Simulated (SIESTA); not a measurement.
SIESTA run on LiAgF4 (C2/c, 12 atoms in the cell): self-consistent single point.

Computed with GGA PBEsol, numerical atomic orbitals TZP, PseudoDojo PBEsol standard norm-conserving potentials (rewritten from UPF to PSML) in SIESTA 5.4.2.

```
CELL_PARAMETERS angstrom
      5.40541    -2.90827     0.00000
      5.40541     2.90827     0.00000
     -1.86264     0.00000     4.48441
ATOMIC_POSITIONS crystal
  Li 0.82691 0.17309 0.75000
  Li 0.17309 0.82691 0.25000
  Ag 0.00000 0.50000 0.50000
  Ag 0.50000 0.00000 0.00000
  F  0.75935 0.49855 0.67040
  F  0.24065 0.50145 0.32960
  F  0.50145 0.24065 0.82960
  F  0.49855 0.75935 0.17040
  F  0.99412 0.78878 0.82808
  F  0.00588 0.21122 0.17192
  F  0.21122 0.00588 0.67192
  F  0.78878 0.99412 0.32808
```

Reference input (self-consistent single point, DFT, GGA PBEsol, numerical atomic orbitals TZP, PseudoDojo PBEsol standard norm-conserving potentials (rewritten from UPF to PSML)): XC.functional = GGA; XC.authors = PBEsol; potentials = PseudoDojo PBEsol standard; PAO.BasisSize = TZP; PAO.EnergyShift = 0.01 Ry; MeshCutoff = 350 Ry; kgrid.MonkhorstPack = 4 4 4; OccupationFunction = FD; ElectronicTemperature = 10 K; PAO.Polarization.NonPerturbative = true; MaxSCFIterations = 150; SCF.Mixer.Method = Pulay. This run's input differs from it in these lines:

```diff
@@ -36,3 +36,3 @@
 PAO.BasisSize                TZP
-PAO.EnergyShift              0.01 Ry
+PAO.EnergyShift              0.001 Ry
 PAO.Polarization.NonPerturbative true
```

Log, with long lists cut:

```
        iscf     Eharris(eV)        E_KS(eV)     FreeEng(eV)     dDmax    Ef(eV) dHmax(eV)
   scf:    1   -14012.600923   -14124.889326   -14124.889326  1.510951 -4.354992 26.559384
   scf:    2   -14182.946167   -14160.359658   -14160.359658  0.742358 -7.068351  8.400437
   scf:    3   -14164.770147   -14164.828699   -14164.828699  0.786775 -9.327686  1.566633
   scf:    4   -14164.681039   -14164.912351   -14164.912351  0.194086 -8.661405  1.154460
   scf:    5   -14164.952366   -14165.003207   -14165.003207  0.188423 -8.975377  0.634745
   scf:    6   -14165.003181   -14165.019777   -14165.019777  0.037092 -8.731332  0.268970
   scf:    7   -14165.020178   -14165.022682   -14165.022682  0.039155 -8.752205  0.161893
   scf:    8   -14165.025797   -14165.025297   -14165.025297  0.012324 -8.780044  0.049400
   scf:    9   -14165.025310   -14165.025538   -14165.025538  0.007929 -8.767345  0.030874
   scf:   10   -14165.025625   -14165.025600   -14165.025600  0.002600 -8.772392  0.011263
   scf:   11   -14165.025614   -14165.025611   -14165.025611  0.000537 -8.773234  0.000465
   scf:   12   -14165.025611   -14165.025611   -14165.025611  0.000130 -8.773336  0.000385
   scf:   13   -14165.025611   -14165.025611   -14165.025611  0.000053 -8.773281  0.000010
SCF Convergence by DM+H criterion
max |DM_out - DM_in|         :     0.0000525041
max |H_out - H_in|      (eV) :     0.0000102886
SCF cycle converged after 13 iterations

Using DM_out to compute the final energy and forces

siesta: E_KS(eV) =           -14165.0256

siesta: E_KS - E_eggbox =    -14165.0256

siesta: Atomic forces (eV/Ang):
     1   -0.000000   -0.016129    0.000000
     2    0.000000    0.016129   -0.000000
     3   -0.000001   -0.000001   -0.000000
     4    0.000000    0.000001   -0.000000
     5   -0.452325    0.233350    0.219823
     6    0.452325   -0.233350   -0.219823
     7    0.452325    0.233350   -0.219823
     8   -0.452326   -0.233350    0.219823
     9    0.225722    0.235821    0.348327
    10   -0.225722   -0.235821   -0.348326
    11   -0.225722    0.235821   -0.348326
   [... lines left out ...]
siesta: FreeEng =    -14165.025611
   [... lines left out ...]
siesta:    -0.033070   -0.000000    0.001765
siesta:    -0.000000   -0.014371   -0.000000
siesta:     0.001765    0.000000   -0.024279

siesta: Cell volume =        140.993395 Ang**3

siesta: Pressure (static):
siesta:                Solid            Molecule  Units
siesta:           0.00026038          0.00026390  Ry/Bohr**3
siesta:           0.02390659          0.02423016  eV/Ang**3
siesta:          38.30258493         38.82099567  kBar
```

The run converged in 13 iterations. Against the reference run the free energy goes down by 250 meV/atom, the pressure goes from -0.14 to 3.83 GPa, the largest force goes from 0.504 to 0.554 eV/Å and the gap on the mesh hardly changes (1.198 to 1.194 eV).

The starting cell comes from a database of computed structures (which also holds hypothetical and non-ambient phases and stackings), without a prior relaxation at this level. Values carry the incompleteness of an atom-centred basis.

Cost on one core of a shared machine: roughly 3 min.
